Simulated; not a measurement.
Predicting one run from its neighbours: the energy of slabs against their depth, a (100) slab of SiO2 (cut from a parent of space group no. 136; 12 atoms in the cell)

```xyz
12
Lattice="4.1925 0.0000 0.0000 0.0000 2.6780 0.0000 0.0000 0.0000 21.9155" Properties=species:S:1:pos:R:3 pbc="T T T"
Si     0.0000     0.0000     9.9096
Si     2.0963     1.3390     7.8133
O      1.2829     0.0000     7.0000
O      0.8134     1.3390     9.0962
O      3.3792     1.3390    10.7229
O      2.9096     0.0000     8.6267
Si     0.0000     0.0000    14.1021
Si     2.0963     1.3390    12.0059
O      1.2829     0.0000    11.1925
O      0.8134     1.3390    13.2888
O      3.3792     1.3390    14.9155
O      2.9096     0.0000    12.8192
```
(The smallest cell of the table.)

Method: PBE, PAW files (plane waves).

Base settings: basis.ecutwfc = 420 eV; kpoints.mp_grid.grid = 5 8 1; hamiltonian.xc = pbe; hamiltonian.pseudopotentials = {kind: paw} (the program's default PAW files); scf.occupations.method = fermi_dirac; scf.occupations.width = 0.02 eV.

The starting cell has typed, rounded lattice constants, without a prior relaxation at this level. The slab is cut from that crystal, and its faces are unrelaxed. Its lattice was rescaled by up to half a per cent. Spin polarisation is off, though cut faces can carry moments; a gap of a slab can lie between surface states. Forces in the cell shown exceed 1 eV/Å.

Deep slabs follow E = 2Aγ + N·e, so a straight line through E against N gives the surface energy without a separate bulk run; a round N·e is taken off to keep the numbers short. The area A is 11.228 Å².

| atoms N | E − N·(-591.095 eV) (eV) |
|---|---|
| 12 | 1.7809 |
| 18 | 1.3327 |
| 24 | ? |
| 30 | 0.4347 |
| 36 | -0.0139 |

### Question
Fit the line to the 4 rows given and predict the withheld one.

### Answer
Means: x̄ = 24.000, ȳ = 0.88360. Σ(x − x̄)(y − ȳ) = -26.93 and Σ(x − x̄)² = 360.0, so b = -0.07479 and a = ȳ − b·x̄ = 2.6786; γ = a/2A = 1.911 J/m² (unrelaxed) and e = -591.1698 eV per atom. The largest residual of the fitted rows is 0.00032. At x = 24 the line gives 0.8836 eV. The run gave 0.8839 eV, a miss of 0.0003 eV. The table is a window of a longer ladder. The rows were chosen because the form fits them, the withheld one included, so this shows the method and is no test of the form.

Left out of this page: 1 run of the series outside the window shown, repeating another row's setting, or not comparable.

Keys are those of the program.
